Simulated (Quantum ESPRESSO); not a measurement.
## Cs$_{2}$LiBiF$_{6}$ (Fm-3m) under strain

```xyz
10
Lattice="0.0000 4.5421 4.5421 4.5421 0.0000 4.5421 4.5421 4.5421 0.0000" Properties=species:S:1:pos:R:3 pbc="T T T"
Cs     6.8132     6.8132     6.8132
Cs     2.2711     2.2711     2.2711
Li     4.5421     4.5421     4.5421
Bi     0.0000     0.0000     0.0000
F      2.2988     4.5421     4.5421
F      6.7855     4.5421     4.5421
F      4.5421     2.2988     4.5421
F      4.5421     6.7855     4.5421
F      4.5421     4.5421     2.2988
F      4.5421     4.5421     6.7855
```
Geometry: a computed entry of the Materials Project; it was not checked against measured cells. It is Cs2LiBiF6 in Fm-3m; whether this form has been observed was not checked. Stability against distortions was not tested.

Isotropic strain: all lattice vectors are scaled together, so the volume changes by about three times as much; fractional positions kept.

Method: field gradients by PBE PAW (JTH datasets; density from pw.x of a modified build of Quantum ESPRESSO, gradients reconstructed from it by a script), 22.5 Ha, k-mesh 4×4×4 through Γ. Values are those of the named site's first atom. Cores are frozen. Against all-electron runs on small test molecules, this scheme's |Vzz| missed by +6 % on Li, −6 to +4 % (−29 % in KF) on F. Cs, Bi had no test against all-electron runs. Spin–orbit coupling is left out, a limit on Cs, Bi.

```
lattice scale factor  Vzz F (a.u.)
--------------------  ------------
0.98                         0.581
1                            0.638
1.02                         0.693
```
